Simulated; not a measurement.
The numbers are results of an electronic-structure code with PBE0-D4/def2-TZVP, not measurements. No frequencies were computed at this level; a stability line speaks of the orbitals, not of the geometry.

Input for the program:
```yaml
crystal:
  periodic: [false, false, false]
  atoms:
    - { symbol: O, position_ang: [1.434212, -1.345553, -0.006116] }
    - { symbol: C, position_ang: [1.234872, -0.173398, -0.024545] }
    - { symbol: N, position_ang: [-0.002446, 0.452272, -0.008756] }
    - { symbol: C, position_ang: [-1.232929, -0.185657, 0.031588] }
    - { symbol: O, position_ang: [-1.419579, -1.359731, 0.05868] }
    - { symbol: H, position_ang: [2.041366, 0.585001, -0.057573] }
    - { symbol: H, position_ang: [-0.00791, 1.462381, -0.02839] }
    - { symbol: H, position_ang: [-2.047588, 0.564684, 0.035112] }
basis:
  gaussian: { orbitals: def2-tzvp }
hamiltonian:
  xc: pbe0
  dispersion: d4
relax:
  max_steps: 150
```

Output:

```
WARN dft: RAYON_NUM_THREADS=2 ignored (pool sized by the plan → 2); use --threads N
Functional definition: PBE0
949 factors; their error is unknown
mean field evaluation 1: about -7694.3710 eV, gradient 6.4e1 eV
mean field evaluation 2: about -7680.7737 eV, gradient 1.1e2 eV
mean field evaluation 4: about -7701.2758 eV, gradient 6.8e0 eV
mean field evaluation 8: about -7701.3760 eV, gradient 4.4e-1 eV
mean field evaluation 16: about -7701.3763 eV, gradient 5.4e-5 eV
mean field -7701.37626214 eV, -283.0203574535 hartree, gradient 5.4e-5 eV, S^2 0.000000; 0 other end points of the search recorded, 0 dependent functions left out
reference -7701.37628748 eV, -283.0203583845 hartree; 19, 19 occupied and 154, 154 virtual orbitals, 949 factors
relax step   1: F+E_penalty+E_count = -7701.48646089 eV  Δ(F+E_penalty+E_count) = +0.000e0 eV  max|allowed force component| = 5.286e-1 eV/Å  Δτ_max = 0.0000 Å  (29 SCF iters, accepted)
these checks for a lower state are left out or cut short: starts, cluster_reference, orbital_swaps, neighbouring_geometries, increment
949 factors; their error is unknown
mean field -7701.38412074 eV, -283.0206462515 hartree, gradient 1.7e-5 eV, S^2 0.000000; 0 other end points of the search recorded, 0 dependent functions left out
reference -7701.38414606 eV, -283.0206471819 hartree; 19, 19 occupied and 154, 154 virtual orbitals, 949 factors
relax step   2: F+E_penalty+E_count = -7701.49399712 eV  Δ(F+E_penalty+E_count) = -7.536e-3 eV  max|allowed force component| = 1.954e-1 eV/Å  Δτ_max = 0.0178 Å  (33 SCF iters, accepted)
these checks for a lower state are left out or cut short: starts, cluster_reference, orbital_swaps, neighbouring_geometries, increment
949 factors; their error is unknown
mean field -7701.38614076 eV, -283.0207204858 hartree, gradient 1.7e-5 eV, S^2 0.000000; 0 other end points of the search recorded, 0 dependent functions left out
reference -7701.38616607 eV, -283.0207214160 hartree; 19, 19 occupied and 154, 154 virtual orbitals, 949 factors
relax step   3: F+E_penalty+E_count = -7701.49575719 eV  Δ(F+E_penalty+E_count) = -1.760e-3 eV  max|allowed force component| = 5.363e-2 eV/Å  Δτ_max = 0.0175 Å  (33 SCF iters, accepted)
these checks for a lower state are left out or cut short: starts, cluster_reference, orbital_swaps, neighbouring_geometries, increment
949 factors; their error is unknown
mean field evaluation 32: about -7701.3675 eV, gradient 2.5e-3 eV
mean field -7701.38523016 eV, -283.0206870219 hartree, gradient 8.5e-6 eV, S^2 0.000000; 0 other end points of the search recorded, 0 dependent functions left out
reference -7701.38525547 eV, -283.0206879522 hartree; 19, 19 occupied and 154, 154 virtual orbitals, 949 factors
relax step   4: F+E_penalty+E_count = -7701.49477582 eV  Δ(F+E_penalty+E_count) = +9.814e-4 eV  max|allowed force component| = 1.724e-1 eV/Å  Δτ_max = 0.0102 Å  (35 SCF iters, rejected (line search))
these checks for a lower state are left out or cut short: starts, cluster_reference, orbital_swaps, neighbouring_geometries, increment
949 factors; their error is unknown
mean field -7701.38628101 eV, -283.0207256400 hartree, gradient 1.6e-5 eV, S^2 0.000000; 0 other end points of the search recorded, 0 dependent functions left out
reference -7701.38630633 eV, -283.0207265703 hartree; 19, 19 occupied and 154, 154 virtual orbitals, 949 factors
relax step   5: F+E_penalty+E_count = -7701.49588696 eV  Δ(F+E_penalty+E_count) = -1.298e-4 eV  max|allowed force component| = 3.482e-3 eV/Å  Δτ_max = 0.0029 Å  (34 SCF iters, accepted)
949 factors; their error is unknown
mean field evaluation 64: about -7701.3863 eV, gradient 3.4e-4 eV
mean field -7701.38628101 eV, -283.0207256400 hartree, gradient 1.6e-5 eV, S^2 0.000000; 1 other end points of the search recorded, 0 dependent functions left out
reference -7701.38630633 eV, -283.0207265703 hartree; 19, 19 occupied and 154, 154 virtual orbitals, 949 factors
Total energy: -7701.49591227 eV, -283.0247545145 hartree
Atom 0 at     1.470961    -1.341244    -0.007152 Å, force     0.000128    -0.001290     0.000181 eV/Å
Atom 1 at     1.249382    -0.169078    -0.024928 Å, force     0.003427    -0.000447    -0.000382 eV/Å
Atom 2 at    -0.002327     0.430442    -0.008307 Å, force     0.000009     0.002558     0.000093 eV/Å
Atom 3 at    -1.247485    -0.181482     0.031760 Å, force    -0.003482    -0.000500    -0.000105 eV/Å
Atom 4 at    -1.456370    -1.355780     0.059608 Å, force    -0.000116    -0.001307     0.000015 eV/Å
Atom 5 at     2.046348     0.599400    -0.057946 Å, force    -0.000317     0.000478     0.000131 eV/Å
Atom 6 at    -0.007781     1.438711    -0.027873 Å, force     0.000007     0.000029    -0.000098 eV/Å
Atom 7 at    -2.052729     0.579030     0.034837 Å, force     0.000344     0.000479     0.000165 eV/Å
Dipole moment:    -0.006329     1.170095    -0.022754 e Å
```

Cost: very roughly 50 core-seconds.
